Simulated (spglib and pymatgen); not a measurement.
HoTm₃ structure problem

```yaml
crystal:
  lattice:
    - [7.07831, 0.00000, 0.00000]
    - [-3.53915, 6.13000, 0.00000]
    - [0.00000, 0.00000, 5.68888]
  atoms:
    - { symbol: Ho, position: [0.33333, 0.66667, 0.75000] }
    - { symbol: Ho, position: [0.66667, 0.33333, 0.25000] }
    - { symbol: Tm, position: [0.16613, 0.33226, 0.25000] }
    - { symbol: Tm, position: [0.83387, 0.66774, 0.75000] }
    - { symbol: Tm, position: [0.83387, 0.16613, 0.75000] }
    - { symbol: Tm, position: [0.16613, 0.83387, 0.25000] }
    - { symbol: Tm, position: [0.66774, 0.83387, 0.25000] }
    - { symbol: Tm, position: [0.33226, 0.16613, 0.75000] }
```

Question: Give the reciprocal lattice vectors (with 2π) and the volume of the Brillouin zone.

Answer: rows in 1/Å:
```
0.8877  0.5125  0.0000
0.0000  1.0250  0.0000
0.0000  0.0000  1.1045
```

Zone volume 1.005 Å⁻³.

Question: How many irreducible k-points remain of a Γ-centred 12×12×8 mesh, with time reversal?

Answer: 95 of 1152.

Coordinates from mp-1184899 of the Materials Project (computed, not measured). (spglib and pymatgen; tolerance 0.01 Å.)
